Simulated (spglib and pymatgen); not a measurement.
```cif
data_Ba3Eu3O6
_chemical_formula_sum 'Ba3 Eu3 O6'
_space_group_name_H-M_alt 'R-3m :H'
_space_group_IT_number 166
_space_group_name_Hall '-R 3 2"'
_cell_length_a 3.75249
_cell_length_b 3.75249
_cell_length_c 18.77549
_cell_angle_alpha 90.000
_cell_angle_beta 90.000
_cell_angle_gamma 120.000
loop_
_atom_site_label
_atom_site_type_symbol
_atom_site_symmetry_multiplicity
_atom_site_Wyckoff_symbol
_atom_site_fract_x
_atom_site_fract_y
_atom_site_fract_z
_atom_site_occupancy
Ba1 Ba 3 a 0.00000 0.00000 0.00000 1
Eu1 Eu 3 b 0.00000 0.00000 0.50000 1
O1 O 6 c 0.00000 0.00000 0.23966 1
```

Problem. What layers does a cut along (100) meet, and what is the surface unit cell?

Solution. Surface mesh 3.752 Å × 18.775 Å, angle 90.0°, area 70.45 Å². The stacking repeats (up to a lateral shift) every 1.083 Å. Layers (atoms within 0.1 Å grouped), per mesh:

```csv
layer,height (Å),atoms,formal charge,gap to next (Å)
1,0.00,Eu Ba O2,0,1.08
```

With formal charges Ba +2, Eu +2, O -2: every layer is neutral, Tasker type I (non-polar).

Structure: Materials Project mp-754392, relaxed with DFT. Analysis: spglib and pymatgen, 0.01 Å.
